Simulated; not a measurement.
Bond length: PBE against B3LYP (VWN5) for 6 species with Al–C bonds (Å; each level at its own relaxed geometries; where no basis is named, def2-TZVP; DFT functionals carry a dispersion term only where D3 is named).

```json
[
 {"species": "[Al(Me)2(NH3)]+, singlet", "quantity": "mean Al–C bond", "PBE": "1.931"},
 {"species": "Al(Me)2F (SMILES [CH3][Al]([CH3])[F]), singlet", "quantity": "mean Al–C bond", "PBE": "1.955"},
 {"species": "[Al(Me)2(OH2)]+, singlet", "quantity": "mean Al–C bond", "PBE": "1.927"},
 {"species": "Al(Me)(OH)2 (SMILES [CH3][Al]([OH])[OH]), singlet", "quantity": "mean Al–C bond", "PBE": "1.952"},
 {"species": "Al(Me)3 (SMILES [CH3][Al]([CH3])[CH3]), singlet", "quantity": "mean Al–C bond", "PBE": "1.971"},
 {"species": "Al(Me)3(NH3), singlet", "quantity": "mean Al–C bond", "PBE": "1.994"}
]
```

Problem. Predict the sign and size of the difference between PBE and B3LYP (VWN5) for these rows.

Solution. Over these rows PBE lies above B3LYP (VWN5) in 6 and below it in 0. Mean signed difference +0.005 Å (median +0.005), mean absolute 0.005 Å. Range: +0.005 ([Al(Me)2(NH3)]+, singlet) to +0.006 (Al(Me)2F (SMILES [CH3][Al]([CH3])[F]), singlet); nearest: [Al(Me)2(NH3)]+, singlet; [Al(Me)2(OH2)]+, singlet; Al(Me)3 (SMILES [CH3][Al]([CH3])[CH3]), singlet; Al(Me)3(NH3), singlet.

```csv
species,quantity,PBE,B3LYP (VWN5),PBE − B3LYP (VWN5)
"[Al(Me)2(NH3)]+, singlet",mean Al–C bond,1.931,1.926,+0.005
"[Al(Me)2(OH2)]+, singlet",mean Al–C bond,1.927,1.922,+0.005
"Al(Me)3 (SMILES [CH3][Al]([CH3])[CH3]), singlet",mean Al–C bond,1.971,1.966,+0.005
"Al(Me)3(NH3), singlet",mean Al–C bond,1.994,1.989,+0.005
"Al(Me)2F (SMILES [CH3][Al]([CH3])[F]), singlet",mean Al–C bond,1.955,1.950,+0.006
"Al(Me)(OH)2 (SMILES [CH3][Al]([OH])[OH]), singlet",mean Al–C bond,1.952,1.946,+0.006
```

B3LYP (VWN5) is itself an approximate functional, so these are differences between two approximations. How the rows were picked: each rests on the lowest structure that B3LYP (VWN5) found for a species, here main-group singlets alone whose bonds of this kind lie within 0.06 Å of each other, and only if it has the bonds drawn (isomer and cluster sets apart). 7 such values of this class stand on points that pass the checks (modes over 15 cm⁻¹, clear bonding, no singlet with degenerate open orbitals and, where defined, T1 under 0.022 for singlets or 0.03 for open shells and <S²> within 0.1 of the pure value); species with a large T1 in CCSD(T) are not taken. For 6 of them PBE reaches like points (same bonds, angles within 12°, torsions within 30°, angle sums at three-coordinate atoms within 8°) that pass too; the other 1 are left out, so the spread may be understated. All of them are shown. Differences are taken before rounding.
